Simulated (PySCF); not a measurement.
Proton-shift isomers of Oc1ccccn1. Isolated molecules, 0 K electronic values unless said otherwise. One relaxed conformer stands for each flexible species; it need not be the lowest. Strings in code marks are SMILES.

Calculation: PBE-D3(BJ)/def2-TZVP // PBE0-D4/def2-SVP (PySCF). Excitations are Tamm–Dancoff values on a coarser integration grid. The basis has no diffuse functions, so Rydberg states are missing or too high.

| species | brightest of the four lowest singlets (TDA) (eV) | S1–T1 gap (TDA) (eV) | T1 excitation (TDA) (eV) |
|---|---|---|---|
| `Oc1ccccn1` (H–O–C–N torsion 0°) | 6.13 | 1.05 | 3.80 |
| `O=C1CC=CC=N1` | 4.73 | 0.33 | 2.23 |
| `O=c1cccc[nH]1` | 4.33 | 0.79 | 2.90 |
